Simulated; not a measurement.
The gradient vanishes at this geometry of [GeH3(iBu)]+.

```xyz
17

Ge     2.1751     0.6530    -0.0259
C      0.3032     0.4047     1.0990
C     -0.7597    -0.1628     0.2383
C     -0.6347    -1.6298    -0.1554
C     -1.3549     0.7449    -0.8316
H      3.0712     1.2365     1.0765
H      2.4622    -0.7960    -0.4519
H      1.7306     1.6193    -1.1358
H      0.1830     1.4532     1.4073
H      0.6990    -0.2470     1.8911
H     -1.5383    -0.1577     1.0856
H     -0.2269    -2.2490     0.6543
H      0.0213    -1.7279    -1.0368
H     -1.6116    -2.0371    -0.4475
H     -0.7231     0.7250    -1.7356
H     -1.4503     1.7855    -0.4946
H     -2.3464     0.3853    -1.1369
```
Charge +1, spin multiplicity 2.

Q: Is this stationary point a minimum or a saddle point for PBE/def2-TZVP, unrestricted? Give the evidence from the Hessian.

A: Minimum. Harmonic wavenumbers (cm⁻¹): 48, 108, 113, 186, 208, 303, 353, 354, 407, 414, 470, 646 (the lowest ones). At this point <S²> = 0.75.
